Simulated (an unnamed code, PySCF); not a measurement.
Process, species as SMILES: COB(C)C → C[B]OC + [CH3] (CH3) (the B-C bond at the site shown breaks; other sites are not compared here)
Geometries: B3LYP-D3(BJ)/def2-TZVP minima from the unnamed code, one conformer each, not searched for the lowest. Frequencies are from the unnamed code or PySCF.

Quantity: bond dissociation energy (0 K, with B3LYP-D3(BJ) harmonic zero-point energies), in kJ/mol. Correlated levels leave the core frozen unless marked. UHF or UKS for open shells. No spin-orbit coupling. No relativistic terms. CBS marks a two-point X^-3 extrapolation of the correlation energy; Hartree-Fock from the larger set.

| level | program | bond dissociation energy (kJ/mol) |
|---|---|---|
| SVWN5/def2-TZVPD | unnamed code | 477.1 |
| revPBE-D3(BJ)/def2-TZVPD | unnamed code + dftd3 | 395.1 |
| revPBE/def2-TZVPD | unnamed code | 377.8 |
| B3LYP-D4/def2-TZVPD | unnamed code + dftd4 | 403.5 |
| B3LYP/def2-TZVPD | unnamed code | 391.3 |
| PBE0/def2-QZVPP | unnamed code | 403.8 |
| BHLYP/def2-TZVPD | unnamed code | (withheld) |
| HSE06-D4/def2-TZVPD | unnamed code + dftd4 | 410.7 |
| LC-wPBE-D4/def2-TZVPD | unnamed code + dftd4 | 412.8 |
| wB97M-V/def2-TZVPD | unnamed code | 430.7 |
| B2GP-PLYP-D4/def2-TZVPD | unnamed code + dftd4 | 412.9 |
| B2GP-PLYP/def2-TZVPD | unnamed code | 409.4 |
| RPA@PBE/cc-pVQZ | unnamed code | (withheld) |
| SCS-MP2/cc-pwCVTZ | unnamed code | 425.5 |
| SCS-MP2/cc-pVQZ | unnamed code | 428.7 |
| CCSD/cc-pVDZ | unnamed code | 402.7 |
| CCSD(T)/CBS(cc-pVTZ,cc-pVQZ) | unnamed code | 422.7 |

**Question.** What belongs in the gaps?

**Answer.** 
- BHLYP/def2-TZVPD, bond dissociation energy (kJ/mol): 391.6
- RPA@PBE/cc-pVQZ, bond dissociation energy (kJ/mol): 405.5
